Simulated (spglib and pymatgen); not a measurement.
**Si3CCl8: one structure**

An unreduced description of a crystal follows.

```
Si3CCl8
1.0
    0.22698    -9.11497     2.63549
   -5.62589     3.25567    14.41359
   -1.55425    -9.73840    -6.20537
C Cl Si
2 16 6
Direct
  0.51712   0.90673   0.20150
  0.37632   0.14433   0.61350
  0.69172   0.24323   0.53990
  0.95762   0.92183   0.97450
  0.85792   0.37863   0.26420
  0.93582   0.12923   0.84050
  0.88262   0.53123   0.68700
  0.96412   0.76583   0.06410
  0.92932   0.28523   0.75090
  0.51592   0.04743   0.07350
  0.46402   0.22243   0.88220
  0.37752   0.00363   0.74150
  0.03552   0.67243   0.55080
  0.01082   0.51983   0.12800
  0.20172   0.80783   0.27510
  0.42942   0.82863   0.93280
  0.35992   0.32213   0.54820
  0.53352   0.72893   0.26680
  0.61942   0.86683   0.95420
  0.53112   0.75333   0.11500
  0.27402   0.18423   0.86080
  0.36232   0.29773   0.70000
  0.70962   0.93063   0.21040
  0.18382   0.12043   0.60460
```

Question: Determine the space group and list the independent atoms.

Answer: Triclinic, point group -1, Pearson symbol aP24; the primitive cell holds 24 atoms. Sites, in one of the equivalent choices of origin:

Space group P-1 (No. 2); a = 9.040 Å, b = 9.491 Å, c = 9.636 Å, α = 96.90°, β = 115.66°, γ = 102.12°

```json
[
 {"atom": "Si", "site": "2i", "symmetry": "1", "x": "0.9797", "y": "0.2919", "z": "0.2278"},
 {"atom": "Si", "site": "2i", "symmetry": "1", "x": "0.1022", "y": "0.4342", "z": "0.5949"},
 {"atom": "Si", "site": "2i", "symmetry": "1", "x": "0.7054", "y": "0.2194", "z": "0.3413"},
 {"atom": "C", "site": "2i", "symmetry": "1", "x": "0.0872", "y": "0.6356", "z": "0.6188"},
 {"atom": "Cl", "site": "2i", "symmetry": "1", "x": "0.3293", "y": "0.4221", "z": "0.6037"},
 {"atom": "Cl", "site": "2i", "symmetry": "1", "x": "0.0837", "y": "0.3260", "z": "0.7597"},
 {"atom": "Cl", "site": "2i", "symmetry": "1", "x": "0.7222", "y": "0.0080", "z": "0.3031"},
 {"atom": "Cl", "site": "2i", "symmetry": "1", "x": "0.4964", "y": "0.2321", "z": "0.1469"},
 {"atom": "Cl", "site": "2i", "symmetry": "1", "x": "0.6441", "y": "0.2352", "z": "0.5219"},
 {"atom": "Cl", "site": "2i", "symmetry": "1", "x": "0.0853", "y": "0.1226", "z": "0.2823"},
 {"atom": "Cl", "site": "2i", "symmetry": "1", "x": "0.7738", "y": "0.2154", "z": "0.0057"},
 {"atom": "Cl", "site": "2i", "symmetry": "1", "x": "0.1559", "y": "0.4461", "z": "0.2034"}
]
```

Structure: Materials Project mp-28813, relaxed with DFT. Worked out with spglib and pymatgen to 0.01 Å.
